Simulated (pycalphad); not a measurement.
**Effect of Al content in Ce-Al**

Computed with pycalphad from the COST 507 light-alloy database (1999), at 1 atm. These are 1990s assessments: newer ones move some temperatures and phases. Phase fractions are per mole of atoms.

```
alloy              liquidus (K)  first solid  solidus (K)           phases at 520 K
-----------------  ------------  -----------  -----------  ------------------------
Ce-7.25Al (at.%)            968          fcc          857  fcc 0.71, AL_CEND3L 0.29
Ce-10.87Al (at.%)           920          fcc          857  fcc 0.57, AL_CEND3L 0.43
Ce-14.5Al (at.%)            858    AL_CEND3H          857  AL_CEND3L 0.58, fcc 0.42
Ce-21.75Al (at.%)           949    AL_CEND3H          857  AL_CEND3L 0.87, fcc 0.13
Ce-29Al (at.%)              [?]    AL_CEND3H          [?]                       [?]
```

Task: What belongs in the gaps?

Result: 
- Ce-29Al (at.%), liquidus (K): 942
- Ce-29Al (at.%), solidus (K): 941
- Ce-29Al (at.%), phases at 520 K: AL_CEND3L 0.84, AL_CEND 0.16

Database names, with the compositions (at.%) that they take in these runs: AL_CEND3H: Ce 75 Al 25; AL_CEND3L: Ce 75 Al 25; AL_CEND: Ce 50 Al 50.
